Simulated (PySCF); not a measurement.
PySCF input for CF3O3S, SMILES FC(F)(F)S(=O)(=O)[O] (connectivity only; charge and spin as stated), charge -1, multiplicity 1, CAM-B3LYP/def2-SVPD. The structure is a stationary point at PBE0-D3(BJ)/def2-SVPD. The spin state was assumed, not searched. The isomer is the one that the SMILES or the coordinates give; other isomers of the formula were not compared.

```python
import numpy as np
from pyscf import gto, scf, dft, lo
from pyscf.data import radii
from pyscf.prop.polarizability import rks as pol

mol = gto.M(
    atom='''
    O     1.24830640    0.72071004   -1.24063064
    S    -0.00000000   -0.00000000   -0.92362723
    O    -1.24830640    0.72071004   -1.24063064
    O     0.00000000   -1.44142007   -1.24063064
    C    -0.00000000   -0.00000000    0.94836048
    F     0.00000000    1.24495485    1.43937067
    F     1.07816252   -0.62247742    1.43937067
    F    -1.07816252   -0.62247742    1.43937068
    ''',
    basis='def2-SVPD',
    charge=-1,
    spin=0,
    symmetry=True,
    max_memory=1600,
    verbose=4,
)
mf = dft.RKS(mol, xc='cam-b3lyp').density_fit(auxbasis='def2-universal-jkfit')
mf.grids.level = 3
mf.conv_tol = 1e-10
mf.max_cycle = 100
mf.kernel()
mf.analyze()

# [left out here: the lines that compute and print the populations, bond orders and multipoles]
```

Output:

```
PySCF version 2.14.0

[INPUT] verbose = 4
[INPUT] num. atoms = 8
[INPUT] num. electrons = 74
[INPUT] charge = -1
[INPUT] spin (= nelec alpha-beta = 2S) = 0
[INPUT] symmetry True subgroup None
[INPUT] Mole.unit = angstrom
[INPUT] Symbol           X                Y                Z      unit          X                Y                Z       unit  Magmom
[INPUT]  1 O      1.248306400000   0.720710040000  -1.240630640000 AA    2.358957215542   1.361944590824  -2.344452131344 Bohr   0.0
[INPUT]  2 S      0.000000000000   0.000000000000  -0.923627230000 AA    0.000000000000   0.000000000000  -1.745402505891 Bohr   0.0
[INPUT]  3 O     -1.248306400000   0.720710040000  -1.240630640000 AA   -2.358957215542   1.361944590824  -2.344452131344 Bohr   0.0
[INPUT]  4 O      0.000000000000  -1.441420070000  -1.240630640000 AA    0.000000000000  -2.723889162751  -2.344452131344 Bohr   0.0
[INPUT]  5 C      0.000000000000   0.000000000000   0.948360480000 AA    0.000000000000   0.000000000000   1.792141574561 Bohr   0.0
[INPUT]  6 F      0.000000000000   1.244954850000   1.439370670000 AA    0.000000000000   2.352623703949   2.720016358032 Bohr   0.0
[INPUT]  7 F      1.078162520000  -0.622477420000   1.439370670000 AA    2.037431880571  -1.176311842526   2.720016358032 Bohr   0.0
[INPUT]  8 F     -1.078162520000  -0.622477420000   1.439370680000 AA   -2.037431880571  -1.176311842526   2.720016376929 Bohr   0.0

nuclear repulsion = 550.132382299821
point group symmetry = C3v, use subgroup Cs
symmetry origin: [0.00000000e+00 4.40073213e-09 5.17733217e-10]
symmetry axis x: [-1.30313240e-09  1.00000000e+00  3.89449099e-10]
symmetry axis y: [-1.46871239e-09 -3.89449101e-10  1.00000000e+00]
symmetry axis z: [1.0000000e+00 1.3031324e-09 1.4687124e-09]
num. orbitals of irrep A' = 111
num. orbitals of irrep A" = 74
number of shells = 73
number of NR pGTOs = 273
number of NR cGTOs = 185
basis = def2-SVPD
ecp = {}


[settings echo left out]
init E= -962.462729776842
[...]
MO #140 (A' #85), energy= 1.9972619446022 occ= 0
MO #141 (A' #86), energy= 2.01281412425185 occ= 0
MO #142 (A' #87), energy= 2.13987848442444 occ= 0
MO #143 (A" #56), energy= 2.16666801412075 occ= 0
MO #144 (A' #88), energy= 2.16667083548208 occ= 0
MO #145 (A" #57), energy= 2.18915122843358 occ= 0
MO #146 (A' #89), energy= 2.18915171420435 occ= 0
MO #147 (A' #90), energy= 2.25464980016879 occ= 0
MO #148 (A" #58), energy= 2.30960491871687 occ= 0
MO #149 (A' #91), energy= 2.30960577989045 occ= 0
MO #150 (A" #59), energy= 2.33251112971256 occ= 0
MO #151 (A' #92), energy= 2.33251284299772 occ= 0
MO #152 (A' #93), energy= 2.38264678634813 occ= 0
MO #153 (A' #94), energy= 2.54483601402123 occ= 0
MO #154 (A" #60), energy= 2.58592986299298 occ= 0
MO #155 (A' #95), energy= 2.58593017912759 occ= 0
MO #156 (A" #61), energy= 3.03957885389927 occ= 0
MO #157 (A" #62), energy= 3.10831259019812 occ= 0
MO #158 (A" #63), energy= 3.10859010377741 occ= 0
MO #159 (A' #96), energy= 3.10859313959069 occ= 0
MO #160 (A" #64), energy= 3.1340217506263 occ= 0
MO #161 (A' #97), energy= 3.13402275909578 occ= 0
MO #162 (A' #98), energy= 3.14041538115795 occ= 0
MO #163 (A" #65), energy= 3.14724222563238 occ= 0
MO #164 (A' #99), energy= 3.14724262921021 occ= 0
MO #165 (A' #100), energy= 3.17030155969133 occ= 0
MO #166 (A' #101), energy= 3.3067648554807 occ= 0
MO #167 (A" #66), energy= 3.30676500318359 occ= 0
MO #168 (A" #67), energy= 3.45169277004134 occ= 0
MO #169 (A' #102), energy= 3.52874617839421 occ= 0
MO #170 (A" #68), energy= 3.52874629914813 occ= 0
MO #171 (A' #103), energy= 3.53537953297297 occ= 0
MO #172 (A" #69), energy= 3.54839550717159 occ= 0
MO #173 (A" #70), energy= 3.55774423627356 occ= 0
MO #174 (A' #104), energy= 3.55774680105053 occ= 0
MO #175 (A' #105), energy= 3.60935542163532 occ= 0
MO #176 (A" #71), energy= 3.61696812824466 occ= 0
MO #177 (A' #106), energy= 3.61697286939872 occ= 0
MO #178 (A' #107), energy= 3.74935080521626 occ= 0
MO #179 (A' #108), energy= 3.76039936795851 occ= 0
MO #180 (A" #72), energy= 3.76040088329567 occ= 0
MO #181 (A" #73), energy= 3.88351430992843 occ= 0
MO #182 (A' #109), energy= 3.88351580344557 occ= 0
MO #183 (A' #110), energy= 3.96732148671704 occ= 0
MO #184 (A" #74), energy= 4.21553031564737 occ= 0
MO #185 (A' #111), energy= 4.21553258369228 occ= 0
 ** Mulliken pop on meta-lowdin orthogonal AOs  **
 ** Mulliken pop  **
pop of  0 O 1s            1.99994
pop of  0 O 2s            1.79192
pop of  0 O 3s            0.01231
pop of  0 O 4s            0.00332
pop of  0 O 2px           1.55118
pop of  0 O 2py           1.72467
pop of  0 O 2pz           1.75629
pop of  0 O 3px           0.00438
pop of  0 O 3py           0.00805
pop of  0 O 3pz           0.01101
pop of  0 O 4px           0.00128
pop of  0 O 4py           0.00114
pop of  0 O 4pz           0.00121
pop of  0 O 3dxy          0.00669
pop of  0 O 3dyz          0.00219
pop of  0 O 3dz^2         0.00248
pop of  0 O 3dxz          0.00490
pop of  0 O 3dx2-y2       0.00531
pop of  0 O 4dxy          0.00135
pop of  0 O 4dyz          0.00097
pop of  0 O 4dz^2         0.00115
pop of  0 O 4dxz          0.00102
pop of  0 O 4dx2-y2       0.00142
pop of  1 S 1s            1.99999
pop of  1 S 2s            1.99975
pop of  1 S 3s            1.08456
pop of  1 S 4s            0.01672
pop of  1 S 5s            0.00176
pop of  1 S 2px           1.99987
pop of  1 S 2py           1.99987
pop of  1 S 2pz           1.99988
pop of  1 S 3px           0.83314
pop of  1 S 3py           0.83314
pop of  1 S 3pz           0.97776
pop of  1 S 4px           0.01695
pop of  1 S 4py           0.01695
pop of  1 S 4pz           0.01083
pop of  1 S 5px           0.00722
pop of  1 S 5py           0.00722
pop of  1 S 5pz           0.00374
pop of  1 S 3dxy          0.04472
pop of  1 S 3dyz          0.03694
pop of  1 S 3dz^2         0.04472
pop of  1 S 3dxz          0.03694
pop of  1 S 3dx2-y2       0.04472
pop of  1 S 4dxy          0.00446
pop of  1 S 4dyz          0.00392
pop of  1 S 4dz^2         0.00404
pop of  1 S 4dxz          0.00392
pop of  1 S 4dx2-y2       0.00446
pop of  2 O 1s            1.99994
pop of  2 O 2s            1.79192
pop of  2 O 3s            0.01231
pop of  2 O 4s            0.00332
pop of  2 O 2px           1.55118
pop of  2 O 2py           1.72467
pop of  2 O 2pz           1.75629
pop of  2 O 3px           0.00438
pop of  2 O 3py           0.00805
pop of  2 O 3pz           0.01101
pop of  2 O 4px           0.00128
pop of  2 O 4py           0.00114
pop of  2 O 4pz           0.00121
pop of  2 O 3dxy          0.00669
pop of  2 O 3dyz          0.00219
pop of  2 O 3dz^2         0.00248
pop of  2 O 3dxz          0.00490
pop of  2 O 3dx2-y2       0.00531
pop of  2 O 4dxy          0.00135
pop of  2 O 4dyz          0.00097
pop of  2 O 4dz^2         0.00115
pop of  2 O 4dxz          0.00102
pop of  2 O 4dx2-y2       0.00142
pop of  3 O 1s            1.99994
pop of  3 O 2s            1.79192
pop of  3 O 3s            0.01231
pop of  3 O 4s            0.00332
pop of  3 O 2px           1.81141
pop of  3 O 2py           1.46444
pop of  3 O 2pz           1.75629
pop of  3 O 3px           0.00989
pop of  3 O 3py           0.00254
pop of  3 O 3pz           0.01101
pop of  3 O 4px           0.00108
pop of  3 O 4py           0.00134
pop of  3 O 4pz           0.00121
pop of  3 O 3dxy          0.00462
pop of  3 O 3dyz          0.00626
pop of  3 O 3dz^2         0.00248
pop of  3 O 3dxz          0.00083
pop of  3 O 3dx2-y2       0.00738
pop of  3 O 4dxy          0.00146
pop of  3 O 4dyz          0.00104
pop of  3 O 4dz^2         0.00115
pop of  3 O 4dxz          0.00095
pop of  3 O 4dx2-y2       0.00131
pop of  4 C 1s            1.99987
pop of  4 C 2s            0.96039
pop of  4 C 3s            0.01232
pop of  4 C 4s            0.00218
pop of  4 C 2px           0.66936
pop of  4 C 2py           0.66936
pop of  4 C 2pz           1.03717
pop of  4 C 3px           0.01406
pop of  4 C 3py           0.01406
pop of  4 C 3pz           0.00821
pop of  4 C 3dxy          0.00611
pop of  4 C 3dyz          0.00576
pop of  4 C 3dz^2         0.00987
pop of  4 C 3dxz          0.00576
pop of  4 C 3dx2-y2       0.00611
pop of  4 C 4dxy          0.00150
pop of  4 C 4dyz          0.00340
pop of  4 C 4dz^2         0.00126
pop of  4 C 4dxz          0.00340
pop of  4 C 4dx2-y2       0.00150
pop of  5 F 1s            1.99995
pop of  5 F 2s            1.82356
pop of  5 F 3s            0.00579
pop of  5 F 4s            0.00200
pop of  5 F 2px           1.93464
pop of  5 F 2py           1.60772
pop of  5 F 2pz           1.88308
pop of  5 F 3px           0.00345
pop of  5 F 3py           0.00200
pop of  5 F 3pz           0.00513
pop of  5 F 4px           0.00102
pop of  5 F 4py           0.00054
pop of  5 F 4pz           0.00093
pop of  5 F 3dxy          0.00151
pop of  5 F 3dyz          0.00234
pop of  5 F 3dz^2         0.00103
pop of  5 F 3dxz          0.00040
pop of  5 F 3dx2-y2       0.00277
pop of  5 F 4dxy          0.00084
pop of  5 F 4dyz          0.00087
pop of  5 F 4dz^2         0.00097
pop of  5 F 4dxz          0.00102
pop of  5 F 4dx2-y2       0.00096
pop of  6 F 1s            1.99995
pop of  6 F 2s            1.82356
pop of  6 F 3s            0.00579
pop of  6 F 4s            0.00200
pop of  6 F 2px           1.68945
pop of  6 F 2py           1.85291
pop of  6 F 2pz           1.88308
pop of  6 F 3px           0.00236
pop of  6 F 3py           0.00309
pop of  6 F 3pz           0.00513
pop of  6 F 4px           0.00066
pop of  6 F 4py           0.00090
pop of  6 F 4pz           0.00093
pop of  6 F 3dxy          0.00245
pop of  6 F 3dyz          0.00089
pop of  6 F 3dz^2         0.00103
pop of  6 F 3dxz          0.00186
pop of  6 F 3dx2-y2       0.00182
pop of  6 F 4dxy          0.00093
pop of  6 F 4dyz          0.00098
pop of  6 F 4dz^2         0.00097
pop of  6 F 4dxz          0.00091
pop of  6 F 4dx2-y2       0.00087
pop of  7 F 1s            1.99995
pop of  7 F 2s            1.82356
pop of  7 F 3s            0.00579
pop of  7 F 4s            0.00200
pop of  7 F 2px           1.68945
pop of  7 F 2py           1.85291
pop of  7 F 2pz           1.88308
pop of  7 F 3px           0.00236
pop of  7 F 3py           0.00309
pop of  7 F 3pz           0.00513
pop of  7 F 4px           0.00066
pop of  7 F 4py           0.00090
pop of  7 F 4pz           0.00093
pop of  7 F 3dxy          0.00245
pop of  7 F 3dyz          0.00089
pop of  7 F 3dz^2         0.00103
pop of  7 F 3dxz          0.00186
pop of  7 F 3dx2-y2       0.00182
pop of  7 F 4dxy          0.00093
pop of  7 F 4dyz          0.00098
pop of  7 F 4dz^2         0.00097
pop of  7 F 4dxz          0.00091
pop of  7 F 4dx2-y2       0.00087
 [note: PySCF takes these on meta-Lowdin orbitals]
 ** Mulliken atomic charges  **
charge of    0O =     -0.89418
charge of    1S =      1.96178
charge of    2O =     -0.89418
charge of    3O =     -0.89418
charge of    4C =      0.56834
charge of    5F =     -0.28252
charge of    6F =     -0.28253
charge of    7F =     -0.28253

WARN: System has nonzero charge -1; the dipole moment is origin-dependent.
Location of origin: [0. 0. 0.]

Dipole moment(X, Y, Z, Debye):  0.00000, -0.00000,  4.27018
Mulliken charges [-0.7979  1.4158 -0.7979 -0.7979  1.3072 -0.4431 -0.4431 -0.4431] spin [0. 0. 0. 0. 0. 0. 0. 0.]
lowdin charges [-0.5507  0.9651 -0.5507 -0.5507 -0.0341 -0.093  -0.093  -0.093 ] spin [0. 0. 0. 0. 0. 0. 0. 0.]
meta_lowdin charges [-0.8942  1.9618 -0.8942 -0.8942  0.5683 -0.2825 -0.2825 -0.2825] spin [0. 0. 0. 0. 0. 0. 0. 0.]
IAO charges [-0.9585  2.1835 -0.9585 -0.9585  0.5717 -0.2933 -0.2933 -0.2933] spin [0. 0. 0. 0. 0. 0. 0. 0.]
bond order O1-S2: Mayer 1.317, Wiberg (Lowdin) 2.139
bond order O1-O3: Mayer 0.055, Wiberg (Lowdin) 0.363
bond order S2-O3: Mayer 1.317, Wiberg (Lowdin) 2.139
bond order O1-O4: Mayer 0.055, Wiberg (Lowdin) 0.363
bond order S2-O4: Mayer 1.317, Wiberg (Lowdin) 2.139
bond order O3-O4: Mayer 0.055, Wiberg (Lowdin) 0.363
bond order O1-C5: Mayer 0.055, Wiberg (Lowdin) 0.216
bond order S2-C5: Mayer 0.626, Wiberg (Lowdin) 0.667
bond order O3-C5: Mayer 0.055, Wiberg (Lowdin) 0.216
bond order O4-C5: Mayer 0.055, Wiberg (Lowdin) 0.216
bond order S2-F6: Mayer 0.036, Wiberg (Lowdin) 0.159
bond order C5-F6: Mayer 0.774, Wiberg (Lowdin) 1.601
bond order S2-F7: Mayer 0.036, Wiberg (Lowdin) 0.159
bond order C5-F7: Mayer 0.774, Wiberg (Lowdin) 1.601
bond order F6-F7: Mayer -0.014, Wiberg (Lowdin) 0.345
bond order S2-F8: Mayer 0.036, Wiberg (Lowdin) 0.159
bond order C5-F8: Mayer 0.774, Wiberg (Lowdin) 1.601
bond order F6-F8: Mayer -0.014, Wiberg (Lowdin) 0.345
bond order F7-F8: Mayer -0.014, Wiberg (Lowdin) 0.345
dipole / D [ 0.     -0.      4.2702] traceless quadrupole (Buckingham) / D A [[ 6.9090e-01 -0.0000e+00  0.0000e+00]
 [-0.0000e+00  6.9100e-01 -1.0000e-04]
 [ 0.0000e+00 -1.0000e-04 -1.3819e+00]]
ESP charges [-0.6249  1.064  -0.6249 -0.6227  0.3493 -0.1795 -0.1806 -0.1806]
Isotropic polarizability 52.2150643523
Polarizability anisotropy 2.18907836946
```

The run converged.

Cost: about 70 core-seconds (a rough figure).
